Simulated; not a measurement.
# Relaxing random alloy of the zinc-blende GaP-InP line, x = 0.75 (64 atoms), part 2 of 2

How does random alloy of the zinc-blende GaP-InP line, x = 0.75 (64 atoms) relax, and what do bonds, charges and levels look like afterwards?

Kohn-Sham DFT, PBE, PAW (set soft_2), plane waves.

The cell: 8 Ga, 32 P and 24 In. The host structure and its lattice constant were typed by rule, without a check against the phase diagram. Only the Γ point is sampled in the main run, in a cell whose shortest periodic width is 12 Å.

So far. Step 3 (Cell and atoms relaxed): The relaxation changed the energy by -41.0 meV/atom, and atoms moved by 0.11 Å r.m.s., 0.20 Å at most. Step 6 (K-mesh 2×2×2): Forces differ from those of the single point at the relaxed geometry by 6.2 meV/Å r.m.s.; the energy by -62 meV/atom, the pressure by -0.11 GPa and the gap by +0.016 eV. It took 4.4 min and 8 cycles; the reference's time can't be set against it, since the two runs asked for unlike analyses.

### 7. Functional HSE06

HSE06 mixes in a quarter of exact exchange at short range, which counters self-interaction, at a higher cost.

This step: Kohn-Sham DFT, HSE06, PAW (set soft_2), plane waves.

input.yaml reads:

```yaml
crystal:
  lattice:
    - [11.70451, -0.00095, -0.0001]
    - [-0.00095, 11.69248, -0.00221]
    - [-0.0001, -0.00221, 11.68711]
  atoms:
    [... the 64 atom lines of step 5 ...]
kpoints:
  mp_grid: { grid: [1, 1, 1] }
hamiltonian:
  xc: hse06
scf:
  occupations: { method: fermi_dirac, width: 0.025 }
output:
  forces: true
  stress: true
  populations: true
  dos:
    method: { smearing: { sigma: 0.08 } }
    de: 0.05
    projected: { site_lists: { Ga: [Ga], In: [In], P: [P] } }
  eigenvalues: true
```

On the command line:

```bash
dft run input.yaml --threads 4 --pin off --max-ram 8192MiB --backend cpu --events-out ev --progress --plain --runs-dir out
```

Wall time 7.8 min (4 threads of Arm Neoverse V2, shared host); peak memory 4.4 GiB.

The program notes that the exchange threshold is loose for the stress and the SCF threshold is loose for the stress.

Geometry and reference: those of the single point at the relaxed geometry.

Forces differ from those of the single point at the relaxed geometry by 20 meV/Å r.m.s.; the pressure by -1.9 GPa and the gap by +0.84 eV. It took 7.8 min and 24 cycles; the reference's time can't be set against it, since the two runs asked for unlike analyses.

Numbers from this run:

```
free energy                                      : -188924.6363 eV
free energy per atom                             : -2951.9474 eV/atom
SCF cycles                                       : 24
pressure                                         : -1.87 GPa
r.m.s. force component                           : 0.02048 eV/Å
longest force                                    : 0.06852 eV/Å
Fermi energy                                     : 6.824 eV
gap (highest filled to lowest empty level) : 1.438 eV
spilling of the projection                       : 0.002461
```

Length of the force by element:

```csv
element,coordination,atoms,mean length of the force (eV/Å),spread,least,most
Ga,all,8,0.0128,0.0033,0.0084,0.0187
In,all,24,0.0123,0.0054,0.0045,0.0279
P,all,32,0.0428,0.0225,0.0063,0.0685
```

Löwdin charges by element (they lack the spilled electrons, 0.022 e an atom on average):

```csv
element,coordination,atoms,mean charge (e),spread,least,most
Ga,all,8,0.132,0.0038,0.128,0.138
In,all,24,0.364,0.0034,0.357,0.371
P,all,32,-0.262,0.0481,-0.324,-0.198
```

Charge against the make-up of the first shell:

```csv
Ga neighbours of P,atoms,mean charge (e)
0,10,-0.323
1,12,-0.261
2,10,-0.202
```

Density of states as counts of states in windows of 1 eV (from the Fermi level), total and the larger projections:

```csv
from (eV),to (eV),total,P p,In p,In s,Ga p,P s
-14,-13,2.0,0.0,0.0,0.5,0.0,1.1
-13,-12,12.3,0.4,2.0,1.5,0.7,6.2
-12,-11,31.9,0.8,5.2,3.4,2.1,18.1
-11,-10,17.8,0.0,3.7,0.0,1.4,11.9
-10,-8,0.0,0.0,0.0,0.0,0.0,0.0
-8,-7,11.6,5.4,0.6,1.9,0.2,0.2
-7,-6,20.9,10.0,1.0,7.2,0.5,0.7
-6,-5,17.5,8.2,1.2,5.2,0.5,1.7
-5,-4,18.1,9.9,1.3,2.7,1.3,2.1
-4,-3,53.9,33.9,13.3,1.1,4.5,0.3
-3,-2,25.3,18.7,4.4,0.0,1.9,0.0
-2,-1,38.7,30.3,6.5,0.0,1.3,0.0
-1,0,6.0,5.4,0.4,0.0,0.1,0.0
0,1,2.0,0.0,0.0,0.8,0.0,0.8
1,2,14.4,0.9,4.2,2.3,1.5,3.6
2,3,29.0,6.3,7.5,6.0,2.2,2.2
3,4,25.0,6.0,5.2,4.6,1.6,3.6
4,5,45.3,13.0,15.6,4.0,4.1,0.2
```

Between -18 and -14 eV lie 320 more states.

The levels nearest the highest filled one (over half full), pooled over k-points and spins:

```csv
level less the highest filled one (eV),occupation
-0.920,2
-0.882,2
-0.867,2
-0.0125,2
-0.0073,2
0,2
1.44,0
2.06,0
2.14,0
2.18,0
2.20,0
2.39,0
```

### 8. Functional r2SCAN (500 eV)

The meta-GGA r2SCAN uses the kinetic energy density as well as the density and its gradient. Besides, the cutoff goes from 420 to 500 eV.

This step: Kohn-Sham DFT, r2SCAN, PAW (set soft_2), plane waves.

Edit input.yaml of step 7 so:

```diff
@@ -10,3 +10,3 @@
 hamiltonian:
-  xc: hse06
+  xc: r2scan
 scf:
```

Run time: 58 s. Hardware: 4 threads; peak memory 4.3 GiB.

Geometry and reference: those of the single point at the relaxed geometry.

Forces differ from those of the single point at the relaxed geometry by 10 meV/Å r.m.s.; the pressure by -1.8 GPa and the gap by +0.44 eV. It took 58 s and 8 cycles; the reference's time can't be set against it, since the two runs asked for unlike analyses.

### 9. Functional PBEsol

PBEsol restores the gradient expansion of exchange for slowly varying densities and usually gives shorter bonds in solids than PBE.

This step: Kohn-Sham DFT, PBEsol, PAW (set soft_2), plane waves.

Edit input.yaml of step 8 so:

```diff
@@ -10,3 +10,3 @@
 hamiltonian:
-  xc: r2scan
+  xc: pbesol
 scf:
```

Wall time 23 s (4 threads); peak memory 1.9 GiB.

Geometry and reference: those of the single point at the relaxed geometry.

Forces differ from those of the single point at the relaxed geometry by 6.3 meV/Å r.m.s.; the pressure by -2.6 GPa and the gap by -0.091 eV.

### 10. The ladder side by side

Differences are against the single point at the relaxed geometry (Kohn-Sham DFT, PBE, PAW (set soft_2), plane waves), whose r.m.s. force component is 0.00212 eV/Å. Energies are set beside the reference only for runs with its functional, potentials and electron count. Times are for 4 threads of Arm Neoverse V2, shared host. The reference's time includes grids, which some other runs skip.

```csv
run,"Δ force, r.m.s. (meV/Å)",Δ energy (meV/atom),Δ pressure (GPa),Δ gap (eV),cycles,time,host memory (GiB)
reference,-,-,-,-,8,24 s,1.9
k-mesh 2×2×2,6.17,-61.9,-0.114,0.0157,8,4.4 min,5.7
functional HSE06,20.4,-,-1.87,0.843,24,7.8 min,4.4
functional r2SCAN (500 eV),10.1,-,-1.82,0.442,8,58 s,4.3
functional PBEsol,6.27,-,-2.59,-0.0915,8,23 s,1.9
```

### 11. What came out

| Item | Value |
| --- | --- |
| energy change in the relaxation | -41.03 meV/atom |
| r.m.s. displacement | 0.11 Å |
| largest displacement | 0.202 Å |
| free energy per atom | -2950.1219 eV/atom |
| density | 4.469 g/cm³ |
| pressure | -0.0009661 GPa |
| r.m.s. force component | 0.00212 eV/Å |
| gap (highest filled to lowest empty level) | 0.5958 eV |
| wall time of the 7 DFT runs | 15 min |

What this shows: Relaxation lowers the energy by 41.0 meV/atom and moves atoms by 0.11 Å r.m.s.; the r.m.s. force component goes from 0.47 to 0.0021 eV/Å. Displacements are taken in the final cell, so they leave out its strain. By the final cutoffs no bond was broken or made. The cell shrank by 0.0 % in volume. First to last step the energy falls by 2.626 eV, across changes of basis; the largest move, 0.20 Å, is that of P50. The P-Ga bonds change most in mean length: from 2.535 Å (spread 0.026) to 2.417 Å (spread 0.015). With the cutoffs above, all Ga atoms have 4, all In atoms have 4 and all P atoms have 4 bonded neighbours. Between filled and empty levels lie 0.596 eV (at Γ alone); a semilocal functional tends to put such gaps too low.

Among the changes of functional, dispersion, potentials or spin set against this reference, functional HSE06 moves the forces most, by 20 meV/Å r.m.s. The gap changes by +0.84 eV with HSE06.

[Logs are printed without paths, hosts, clocks, repeated set-up lines and the standing remarks that a program may print on its own settings, such as how far it seeks lower states.]

[Hosts, paths, dates, database ids (printed as entryN), source tags and the programs' standing remarks are cut or masked in the printed files.]
